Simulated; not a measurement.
# Li2MnF4: paramagnetic NMR shifts

Wanted: contact shifts and dipolar anisotropies of 7Li and 19F in paramagnetic Li2MnF4 at 320 K.

Calculated with an electronic-structure code; DFT, PBEsol+U, plane-wave PAW, default files (PAW set soft_2), collinear spin, scalar-relativistic.

### 1. The starting structure

It takes space group Imm2 (No. 44, orthorhombic). The conventional cell has a = 6.540 Å, b = 6.630 Å, c = 6.885 Å, α = 90.00°, β = 90.00°, γ = 90.00°. Nearest to Mn lie 6 F at 2.04 to 2.41 Å. Nearest to Mn lie 6 F at 2.06 to 2.36 Å. Nearest to F lie 3 Li at 1.92 to 2.02 Å and 1 Mn at 2.12 Å. F has 3 Li at 2.04 to 2.26 Å and 2 Mn at 2.06 to 2.41 Å nearest. Nearest to F lie 2 Mn at 2.04 to 2.36 Å and 3 Li at 2.04 to 2.28 Å. F has 3 Li at 1.93 to 2.01 Å and 1 Mn at 2.11 Å nearest. Farther neighbours and most contacts between anions are not listed.

The cell is a computed entry of the Materials Project; it need not be the form that is stable at ambient conditions. The atoms were relaxed beforehand at this level of theory at fixed cell, with all moments parallel.

### 2. The ferromagnetic state

The hyperfine field is read from the state with all Mn moments parallel, which stands for the saturated paramagnet. A Hubbard U holds the open shell closer to the ion than the plain functional does, which changes how much spin reaches the ligands.

Contents of input.yaml:

```yaml
crystal:
  lattice:
    - [-3.270013, 3.314768, 3.442477]
    - [3.270013, -3.314768, 3.442477]
    - [3.270013, 3.314768, -3.442477]
  atoms:
    - { symbol: Mn, position: [0.088642755, 0.088642755, 0.0], spin: 5.0 }
    - { symbol: Mn, position: [0.3338021205, 0.8338021205, 0.5], spin: 5.0 }
    - { symbol: F, position: [0.9392647736, 0.2261885015, 0.7130762721] }
    - { symbol: F, position: [0.9843107013, 0.7920877339, 0.1922229674] }
    - { symbol: F, position: [0.5998647665, 0.7920877339, 0.8077770326] }
    - { symbol: F, position: [0.5131122294, 0.2261885015, 0.2869237279] }
    - { symbol: F, position: [0.042962359, 0.7349317595, 0.6919694005] }
    - { symbol: F, position: [0.042962359, 0.3509929584, 0.3080305995] }
    - { symbol: F, position: [0.4749337217, 0.2621185727, 0.787184851] }
    - { symbol: F, position: [0.4749337217, 0.6877488708, 0.212815149] }
    - { symbol: Li, position: [0.2802678672, 0.4971777738, 0.7830900933] }
    - { symbol: Li, position: [0.7140876805, 0.4971777738, 0.2169099067] }
    - { symbol: Li, position: [0.7473394724, 0.4659549182, 0.7186154458] }
    - { symbol: Li, position: [0.7473394724, 0.0287240267, 0.2813845542] }
magnetization:
  spin_polarized: true
kpoints:
  mp_grid: { grid: [5, 5, 5] }
scf:
  lower_state_search: "off"
  occupations: { method: fermi_dirac, width: 0.02 }
hamiltonian:
  xc: pbesol
  hubbard: [{ species: Mn, l: d, u_eff: 3 }]
output:
  efg:
    contact_densities: true
    quadrupole_moments_barn: { Mn: 0.33, Li: -0.0401 }
  forces: false
  write_density: true
  write_potential: true
  elf: true
  volumetric_format: npy
```

Run with:

```console
$ dft run input.yaml --threads 4 --pin off --max-ram 8192MiB --backend cpu --events-out ev --progress --plain --runs-dir out
```

Numbers of over 12 decimals in the logs are rounded to 6 here.

Log:

```text
[a pick of lines, long numbers rounded; other set-up, energy and force rows are left out]
Functional definition: PBEsol
Crystal: 14 atoms, lattice volume = 149.257 Å³
Basis set: ecut = 420 eV, 2931 PW (Γ)
Symmetry: 4 space group operations
Magnetic group: BNS 44.229 (UNI 327), of the structure as read, at distance tolerance 5.3e-5 Å
k-points: 27 of 125 (time reversal used)
Functional: x = pbesol(κ = 0.804, μ = 0.123457), c = pbesol(β = 0.046)
SCF iter   1: F=—  HF=-15021.945828 eV  |F-HF|=—  |Δ(HF+E_count)|=         —  Δρ=5.13e-1 (↑1.77e-1 ↓5.13e-1)  dr2=7.11e2  dr2_m=4.87e1  M=2.074 μB ∫|m|=2.074 μB  β_m=0.30  ethr=3.10e-3  ⟨swp⟩=6.0  Hψ=14048  notcnv=0  defer=132
preconditioner: auto → Kerker (q_TF=auto, 2.544 Å⁻¹)  [metal: Δε(μ)=0.006 eV  Ē_g=15.236 eV  σ=0.020 eV  W_gap=0.08  n_scr=42 (ndim 8)  ℏωp=26.1 eV  f_vac=0.000  D(μ)=31.20/eV (n_scr^D=594)]
SCF iter   2: F=—  HF=-14969.681614 eV  |F-HF|=—  |Δ(HF+E_count)|=    5.23e1  Δρ=7.39e-2 (↑7.39e-2 ↓6.90e-2)  dr2=1.41e1  dr2_m=1.61e-1  M=10.000 μB ∫|m|=10.001 μB  β_m=0.30  ethr=3.10e-3  ⟨swp⟩=4.4  Hψ=10956  notcnv=0  defer=446
preconditioner: auto → Resta (q_TF=auto, 2.544 Å⁻¹)  ε∞=3.3  [insulator: Δε(μ)=2.870 eV  Ē_g=17.069 eV  σ=0.020 eV  W_gap=1.00  n_scr=42 (ndim 8)  ℏωp=26.1 eV  f_vac=0.000  D(μ)=0.00/eV (n_scr^D=0)  ε∞_Penn≈3.3]
SCF iter   3: F=—  HF=-14965.978774 eV  |F-HF|=—  |Δ(HF+E_count)|=    3.70e0  Δρ=3.93e-2 (↑3.42e-2 ↓3.93e-2)  dr2=3.58e0  dr2_m=1.23e-1  M=10.000 μB ∫|m|=10.001 μB  β_m=0.30  ethr=3.10e-3  ⟨swp⟩=2.7  Hψ=7490  notcnv=0  defer=538
SCF iter   4: F=—  HF=-14965.502093 eV  |F-HF|=—  |Δ(HF+E_count)|=   4.77e-1  Δρ=2.19e-2 (↑1.54e-2 ↓2.19e-2)  dr2=7.70e-1  dr2_m=1.31e-1  M=10.000 μB ∫|m|=10.002 μB  β_m=0.44  ethr=3.10e-3  ⟨swp⟩=2.5  Hψ=7381  notcnv=0  defer=556
SCF iter   5: F=—  HF=-14966.141447 eV  |F-HF|=—  |Δ(HF+E_count)|=   6.39e-1  Δρ=8.55e-3 (↑6.31e-3 ↓8.55e-3)  dr2=1.26e-1  dr2_m=3.78e-2  M=10.000 μB ∫|m|=10.005 μB  β_m=0.68  ethr=7.86e-4  ⟨swp⟩=2.5  Hψ=7560  notcnv=0  defer=555
SCF iter   6: F=—  HF=-14966.400798 eV  |F-HF|=—  |Δ(HF+E_count)|=   2.59e-1  Δρ=2.85e-3 (↑2.85e-3 ↓1.89e-3)  dr2=1.65e-2  dr2_m=7.62e-4  M=10.000 μB ∫|m|=10.009 μB  β_m=0.73  ethr=1.29e-4  ⟨swp⟩=3.1  Hψ=6670  notcnv=0  defer=555
SCF iter   7: F=—  HF=-14966.400475 eV  |F-HF|=—  |Δ(HF+E_count)|=   3.23e-4  Δρ=8.12e-4 (↑8.07e-4 ↓8.12e-4)  dr2=2.87e-3  dr2_m=6.96e-5  M=10.000 μB ∫|m|=10.009 μB  β_m=0.70  ethr=1.68e-5  ⟨swp⟩=2.7  Hψ=7069  notcnv=0  defer=552
SCF iter   8: F=—  HF=-14966.400661 eV  |F-HF|=—  |Δ(HF+E_count)|=   1.86e-4  Δρ=2.41e-4 (↑2.41e-4 ↓1.97e-4)  dr2=2.93e-4  dr2_m=6.18e-6  M=10.000 μB ∫|m|=10.009 μB  β_m=0.85  ethr=2.93e-6  ⟨swp⟩=2.5  Hψ=5621  notcnv=0  defer=552
SCF iter   9: F=—  HF=-14966.401050 eV  |F-HF|=—  |Δ(HF+E_count)|=   3.88e-4  Δρ=1.69e-4 (↑1.69e-4 ↓1.64e-4)  dr2=9.38e-5  dr2_m=1.65e-6  M=10.000 μB ∫|m|=10.008 μB  β_m=0.71  ethr=2.99e-7  ⟨swp⟩=2.0  Hψ=5399  notcnv=0  defer=552
SCF iter  10: F=—  HF=-14966.401044 eV  |F-HF|=—  |Δ(HF+E_count)|=   5.62e-6  Δρ=4.90e-5 (↑4.90e-5 ↓3.55e-5)  dr2=5.37e-6  dr2_m=9.77e-7  M=10.000 μB ∫|m|=10.008 μB  β_m=0.79  ethr=9.57e-8  ⟨swp⟩=2.3  Hψ=5394  notcnv=0  defer=552
SCF iter  11: F=—  HF=-14966.401046 eV  |F-HF|=—  |Δ(HF+E_count)|=   1.95e-6  Δρ=2.32e-5 (↑2.32e-5 ↓7.51e-6)  dr2=6.70e-7  dr2_m=1.82e-7  M=10.000 μB ∫|m|=10.008 μB  β_m=0.90  ethr=5.48e-9  ⟨swp⟩=2.0  Hψ=4862  notcnv=0  defer=552
SCF iter  12: F=-14966.401046 eV  HF=-14966.401046 eV  |F-HF|=1.54e-8  |Δ(HF+E_count)|=   2.99e-7  Δρ=3.50e-6 (↑3.50e-6 ↓3.26e-6)  dr2=4.86e-8  dr2_m=3.70e-10  M=10.000 μB ∫|m|=10.008 μB  ethr=1.02e-10  ⟨swp⟩=11.3  Hψ=17272  notcnv=0
SCF 1 converged in 12 iterations: F = -14966.401046 eV  dr2 = 4.86e-8
SCF converged after 12 iterations
Magnetization: 10.0000 μB (54.0000 up, 44.0000 down)
Absolute magnetization: 10.0086 μB (∫|ρ↑−ρ↓|, with the PAW one-centre terms)
Per-site moments (μB) at R_I (Å): [(4.128486, 0.841059), (4.154422, 0.849970), (0.027944, 0.793080), (0.042058, 0.840274), (0.042058, 0.840274), (0.027944, 0.793080), (0.044226, 0.841059), (0.044226, 0.841059), (0.028597, 0.795452), (0.028597, 0.795452), (0.000966247, 0.793080), (0.000966247, 0.793080), (0.00103529, 0.795452), (0.00103529, 0.795452)]
Free energy (F): -14966.401046 eV
Fermi energy:    6.084987 eV
--- PAW observables at the nuclei: V_zz in 10²¹ V/m², potentials from the cell's mean, atoms counted from 1 ---
  atom   1  Mn V_zz =    +5.664601   η = 0.7857   by run symmetry: allowed   C_q = +45.1999 MHz
            electrostatic potential = -3024.243186 V   contact ρ = 87570.962571 e/Å³   contact ρ_s (e/Å³): all electrons -4.394097, valence +5.639459
  atom   2  Mn V_zz =    +5.034004   η = 0.6696   by run symmetry: allowed   C_q = +40.1681 MHz
            electrostatic potential = -3024.270176 V   contact ρ = 87570.702859 e/Å³   contact ρ_s (e/Å³): all electrons -4.570500, valence +5.472626
  atom   3  F  V_zz =    +3.960942   η = 0.1887   by run symmetry: allowed
            electrostatic potential = -735.586585 V   contact ρ = 3108.650209 e/Å³   contact ρ_s (e/Å³): all electrons +0.375859, valence +0.451702
  atom   4  F  V_zz =    +2.983320   η = 0.8554   by run symmetry: allowed
            electrostatic potential = -735.419060 V   contact ρ = 3109.162545 e/Å³   contact ρ_s (e/Å³): all electrons +0.598871, valence +0.710867
  atom   5  F  V_zz =    +2.983320   η = 0.8554   by run symmetry: allowed
            electrostatic potential = -735.419060 V   contact ρ = 3109.162545 e/Å³   contact ρ_s (e/Å³): all electrons +0.598871, valence +0.710867
  atom   6  F  V_zz =    +3.960942   η = 0.1887   by run symmetry: allowed
            electrostatic potential = -735.586585 V   contact ρ = 3108.650209 e/Å³   contact ρ_s (e/Å³): all electrons +0.375859, valence +0.451702
  atom   7  F  V_zz =    +2.894290   η = 0.9387   by run symmetry: allowed
            electrostatic potential = -735.346804 V   contact ρ = 3109.162775 e/Å³   contact ρ_s (e/Å³): all electrons +0.610489, valence +0.726913
  atom   8  F  V_zz =    +2.894290   η = 0.9387   by run symmetry: allowed
            electrostatic potential = -735.346804 V   contact ρ = 3109.162775 e/Å³   contact ρ_s (e/Å³): all electrons +0.610489, valence +0.726913
  atom   9  F  V_zz =    +3.829934   η = 0.2180   by run symmetry: allowed
            electrostatic potential = -735.547055 V   contact ρ = 3108.639853 e/Å³   contact ρ_s (e/Å³): all electrons +0.380332, valence +0.457653
  atom  10  F  V_zz =    +3.829934   η = 0.2180   by run symmetry: allowed
            electrostatic potential = -735.547055 V   contact ρ = 3108.639853 e/Å³   contact ρ_s (e/Å³): all electrons +0.380332, valence +0.457653
  atom  11  Li V_zz =    -0.087321   η = 0.2201   by run symmetry: allowed   C_q = +0.0847 MHz
            electrostatic potential = -167.163169 V   contact ρ = 92.904205 e/Å³   contact ρ_s (e/Å³): all electrons +0.006241, valence +0.006247
  atom  12  Li V_zz =    -0.087321   η = 0.2201   by run symmetry: allowed   C_q = +0.0847 MHz
            electrostatic potential = -167.163169 V   contact ρ = 92.904205 e/Å³   contact ρ_s (e/Å³): all electrons +0.006241, valence +0.006247
  atom  13  Li V_zz =    -0.072097   η = 0.1414   by run symmetry: allowed   C_q = +0.0699 MHz
            electrostatic potential = -167.165111 V   contact ρ = 92.899804 e/Å³   contact ρ_s (e/Å³): all electrons +0.006670, valence +0.006676
  atom  14  Li V_zz =    -0.072097   η = 0.1414   by run symmetry: allowed   C_q = +0.0699 MHz
            electrostatic potential = -167.165111 V   contact ρ = 92.899804 e/Å³   contact ρ_s (e/Å³): all electrons +0.006670, valence +0.006676
--- Band table (eV; the first three rows and the last of 54) ---
  k-point 0 ↑: bands = ["-75.4861", "-75.4568", "-44.4553", "-44.4190", "-44.3466", "-44.3222", "-44.3184", "-44.2949", "-38.5866", "-38.5647", "-38.5578", "-38.5551", "-18.1932", "-17.8282", "-17.7090", "-17.6785", "-17.5923", "-17.5450", "-17.4962", "-17.4736", "-1.8698", "-1.5483", "-1.1403", "-0.9956", "-0.9623", "-0.9568", "-0.7475", "-0.6077", "-0.3221", "-0.1323", "-0.1175", "0.3274", "0.3376", "0.6707", "0.87 [...]
  k-point 1 ↑: bands = ["-75.4861", "-75.4568", "-44.4553", "-44.4190", "-44.3466", "-44.3219", "-44.3187", "-44.2949", "-38.5846", "-38.5661", "-38.5590", "-38.5545", "-18.1470", "-17.8257", "-17.7025", "-17.6937", "-17.6109", "-17.5643", "-17.5055", "-17.4735", "-1.7216", "-1.4024", "-1.0603", "-1.0376", "-0.9250", "-0.8019", "-0.5482", "-0.4953", "-0.3448", "-0.2773", "0.0009", "0.0842", "0.2740", "0.5891", "0.712 [...]
  k-point 2 ↑: bands = ["-75.4862", "-75.4569", "-44.4553", "-44.4190", "-44.3465", "-44.3209", "-44.3197", "-44.2950", "-38.5793", "-38.5715", "-38.5588", "-38.5548", "-18.0289", "-17.8737", "-17.7241", "-17.6696", "-17.6496", "-17.6086", "-17.5001", "-17.4805", "-1.3859", "-1.1056", "-1.0344", "-0.8975", "-0.7335", "-0.5947", "-0.4690", "-0.3825", "-0.3312", "-0.2075", "-0.1334", "0.0398", "0.1336", "0.3125", "0.33 [...]
  k-point 26 ↓: bands = ["-70.4443", "-70.4120", "-39.5191", "-39.4782", "-39.3860", "-39.3605", "-39.3549", "-39.3282", "-38.5734", "-38.5651", "-38.5627", "-38.5546", "-17.8732", "-17.7978", "-17.6159", "-17.5945", "-17.5209", "-17.5141", "-17.4482", "-17.4037", "-0.7582", "-0.6822", "-0.4609", "-0.4531", "0.0123", "0.0339", "0.1046", "0.2923", "0.3279", "0.4868", "0.6038", "0.6295", "0.7060", "0.7823", "0.8315", " [...]
Occupation matrices written to <dir>
```

Run time: 45 s. Hardware: 4 threads of Arm Neoverse N1, shared host; peak memory 0.81 GiB.

The cell holds 10.00 μB on 2 Mn, so S = 2.50. The contact field is B = (2μ₀/3) μB ρ_s, 7.769 T for 1 e/Å³, and A_iso = γB/(2πS) sums over all ions. The valence part leaves out the polarisation of the shells that the files keep in the core (H has none; for Li and Na most or all inner electrons count as valence):

| site | atom | atoms in cell | links to Mn | field (T) | valence part (T) | A_iso (MHz) |
| --- | --- | --- | --- | --- | --- | --- |
| Li(1) | 11 | 2 | 7 Mn through links of 80 to 153° (9) | 0.0485 | 0.0485 | 0.321 |
| Li(2) | 13 | 2 | 7 Mn through links of 79 to 153° (9) | 0.0518 | 0.0519 | 0.343 |
| F(1) | 3 | 2 | bonded to 1 Mn at 2.12 Å | 2.92 | 3.51 | 46.8 |
| F(2) | 4 | 2 | bonded to 2 Mn at 2.06 to 2.41 Å | 4.65 | 5.52 | 74.6 |
| F(3) | 7 | 2 | bonded to 2 Mn at 2.04 to 2.36 Å | 4.74 | 5.65 | 76.0 |
| F(4) | 9 | 2 | bonded to 1 Mn at 2.11 Å | 2.95 | 3.56 | 47.4 |

Spin density in the ac plane of the conventional cell at fractional y = 0.000, with atoms of Mn and F and Li within 0.2 Å of it.

Ten even steps from '_' (0.0 e/Å³) to '@' (7.4 e/Å³), each cell a mean:
```
____________________________________
____________________________________
____________________________________
____________________________________
____________________________________
____________________________________
____________________________________
____________________________________
____________________________________
____________________________________
________________::--..______________
______________..##@@--______________
______________..++##::______________
________________....________________
..________________________________..
##::____________________________..++
@@--____________________________..##
--..______________________________::
```
Columns run along a (6.5 Å), rows up along c (6.9 Å), edges of the conventional cell, whose origin can differ from the input's. Atoms in or near the plane, at fractional coordinates: Mn at (0.00, 0.09), Mn at (0.50, 0.33), F at (0.69, 0.04), F at (0.31, 0.04), F at (0.79, 0.47), F at (0.21, 0.47), Li at (0.72, 0.75), Li at (0.28, 0.75).

[end of part 1 of 2]

[Logs are printed without paths, hosts, clocks, repeated set-up lines and the standing remarks that a program may print on its own settings, such as how far it seeks lower states.]

[Hosts, paths, dates, database ids (printed as entryN), source tags and the programs' standing remarks are cut or masked in the printed files.]
